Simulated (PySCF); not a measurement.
Gas-phase reaction: 3 C4H10 (isobutane) + H2 ⇌ 4 C3H8

Method: PySCF energies (xtb for GFN2) plus ideal-gas RRHO corrections (1 bar). 'Table' is the NASA 1993 thermochemical table (part measured, part estimated). † marks an energy on the PBE0/def2-TZVP geometry and frequencies; other levels use their own. 6-31G* has spherical d functions here. All species are closed-shell singlets.

```tsv
level	ΔH°(298 K), kJ
table	-13.8
BLYP/def2-TZVP†	-49.4
GFN2-xTB	[?]
HF/6-31G*	-59.3
M06-2X/def2-TZVP†	[?]
LDA/def2-TZVP†	[?]
ωB97X-V/def2-TZVP†	-23.5
```

**Question.** What belongs in the gaps?

**Answer.** 
- GFN2-xTB, ΔH°(298 K), kJ: -23.8
- M06-2X/def2-TZVP†, ΔH°(298 K), kJ: -19.9
- LDA/def2-TZVP†, ΔH°(298 K), kJ: -10.6
